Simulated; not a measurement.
Reaction: CH4O2Si (SMILES O=C(O)[SiH3]) → CHO2 (SMILES [C](O)=O, doublet) + SiH3 (SMILES [SiH3], doublet) (the C-Si bond breaks)
Each species at its own B3LYP-D3(BJ)/def2-TZVP minimum, one conformer.

Total energies in hartree. Open shells are spin-unrestricted; no spin-orbit coupling. Cores are frozen in correlated methods. No relativity.

| species | HF/cc-pV(T+d)Z | CCSD(T)/cc-pV(T+d)Z | HF/cc-pV(Q+d)Z | CCSD(T)/cc-pV(Q+d)Z | CCSD(T)/cc-pV(D+d)Z | CCSDT(Q)/cc-pV(D+d)Z |
|---|---|---|---|---|---|---|
| 1: CH4O2Si (SMILES O=C(O)[SiH3]) | -478.94769 | -479.75435 | -478.96611 | -479.82581 | -479.52524 | -479.52810 |
| 2: CHO2 (SMILES O=[C]O, doublet) | -188.20541 | -188.83361 | -188.22020 | -188.89190 | -188.64758 | -188.65005 |
| 3: SiH3 (SMILES [SiH3], doublet) | -290.64257 | -290.78856 | -290.64619 | -290.79897 | -290.75358 | -290.75426 |

Work out the bond dissociation energy (electronic) in kJ/mol: take Hartree-Fock from cc-pV(Q+d)Z, extrapolate the CCSD(T) correlation energy as X^-3 (X = 3, 4), and add CCSDT(Q) - CCSD(T) in cc-pV(D+d)Z. 1 hartree = 2625.5 kJ/mol.


Species 1: correlation (64·(-0.85970) - 27·(-0.80666))/37 = -0.89840; step -0.00286; E1 = -478.96611 + (-0.89840) + (-0.00286) = -479.86737
Species 2: correlation (64·(-0.67170) - 27·(-0.62820))/37 = -0.70344; step -0.00247; E2 = -188.22020 + (-0.70344) + (-0.00247) = -188.92611
Species 3: correlation (64·(-0.15278) - 27·(-0.14599))/37 = -0.15773; step -0.00068; E3 = -290.64619 + (-0.15773) + (-0.00068) = -290.80460
-1·E1 +1·E2 +1·E3 = 0.13666 hartree = 358.8 kJ/mol.
